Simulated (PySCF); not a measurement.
Gas-phase reaction: SnF4 + HF ⇌ SnHF3 + F2

Energies from PySCF, thermal terms from the rigid-rotor harmonic-oscillator model, ideal gas at 1 bar. † marks an energy on the PBE0/def2-TZVP geometry and frequencies. CCSD(T) freezes the core. All species are closed-shell singlets. B3LYP is the form with VWN-RPA correlation. Sn: scalar-relativistic def2 core potential, no spin-orbit coupling. SnHF3: computed as isolated molecules; such fragments, hydroxides, amides, oligomers or adducts are transient or little studied in the gas. CCSD(T) isn't extrapolated to the basis-set limit; its ΔH°(298 K) is 518.5 kJ in def2-SVP and 546.8 kJ in def2-TZVPP. The harmonic model lacks anharmonicity and excited electronic states, which grow with temperature; levels with a mode under 35 cm⁻¹ are left out.

ΔH° and ΔS° at 298 K: B3LYP/def2-TZVP† 528 kJ, 16 J/K; CCSD(T)/def2-TZVPP† 547 kJ, 16 J/K; PBE0/def2-SVP† 499 kJ, 16 J/K.

### Question
With the heat capacities included, give log10 K (1 bar) at 500, 800, 1200, 1600, 1800 K from B3LYP/def2-TZVP†, CCSD(T)/def2-TZVPP†, PBE0/def2-SVP†.

### Answer
```tsv
T (K)	B3LYP/def2-TZVP†	CCSD(T)/def2-TZVPP†	PBE0/def2-SVP†
500	-54.3	-56.3	-51.3
800	-33.7	-34.9	-31.8
1200	-22.2	-23.1	-21.0
1600	-16.5	-17.1	-15.6
1800	-14.6	-15.1	-13.8
```
